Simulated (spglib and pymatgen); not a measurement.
```yaml
crystal:
  lattice:
    - [-2.01044, 2.01044, 7.45162]
    - [2.01044, -2.01044, 7.45162]
    - [2.01044, 2.01044, -7.45162]
  atoms:
    - { symbol: Cs, position: [0.00000, 0.00000, 0.00000] }
    - { symbol: As, position: [0.34119, 0.34119, 0.00000] }
    - { symbol: As, position: [0.65881, 0.65881, 0.00000] }
    - { symbol: Rh, position: [0.75000, 0.25000, 0.50000] }
    - { symbol: Rh, position: [0.25000, 0.75000, 0.50000] }
```

**Question.** Give the reciprocal lattice vectors (with 2π) and the volume of the Brillouin zone.

**Answer.** rows in 1/Å:
```
0.0000  1.5626  0.4216
1.5626  0.0000  0.4216
1.5626  1.5626  0.0000
```

Zone volume 2.059 Å⁻³.

**Question.** Reduce the Γ-centred 15×15×15 Monkhorst–Pack mesh by symmetry and time reversal: how many points are left?

**Answer.** 288 of 3375.

**Question.** Give a standard band path and its points in this reciprocal basis.

**Answer.** This is not unique; one that fits is the path of Hinuma et al. (seekpath, lattice type tI2): Γ–X, X–P, P–N, N–Γ, Γ–M, M–S, S_0–Γ, X–R, G–M.

```csv
point,k1,k2,k3
Γ,0.0000,0.0000,0.0000
X,0.0000,0.0000,0.5000
P,0.2500,0.2500,0.2500
N,0.0000,0.5000,0.0000
M,0.5000,0.5000,-0.5000
S,0.2682,0.7318,-0.2682
S_0,-0.2682,0.2682,0.2682
R,-0.0364,0.0364,0.5000
G,0.5000,0.5000,-0.0364
```

The structure is the DFT-relaxed one (GGA, GGA+U or r2SCAN) of Materials Project entry mp-569012. (spglib and pymatgen; tolerance 0.01 Å.)
